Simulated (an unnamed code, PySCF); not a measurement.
Some isomers of C3H7O, charge +1, singlet:

A. C[C@H]1C[OH+]1
B. CCC=[OH+]
C. CC(C)=[OH+]
D. C=CC[OH2+]

Quantity: relative energy (0 K, with B3LYP-D3(BJ) harmonic zero-point energies from PySCF), kcal/mol. Geometries: B3LYP-D3(BJ)/def2-TZVP minima from the unnamed code, one conformer each, not searched for the lowest. Cores are frozen in the correlated levels unless marked. No spin-orbit coupling. No relativistic terms. CBS(X,Y): correlation extrapolated as X^-3; Hartree-Fock from the larger set. The bracket is a focal-point correction in the basis named. Values are relative to the lowest entry of each level; other isomers of the formula, not listed, may lie lower.

Q: Rank them by relative energy at RI-MP2/CBS(cc-pVTZ,cc-pVQZ)+[CCSD(T)-MP2]/cc-pVTZ (unnamed code), lowest first.

A: C (0.0 kcal/mol), B (13.5 kcal/mol), D (29.3 kcal/mol), A (33.7 kcal/mol)
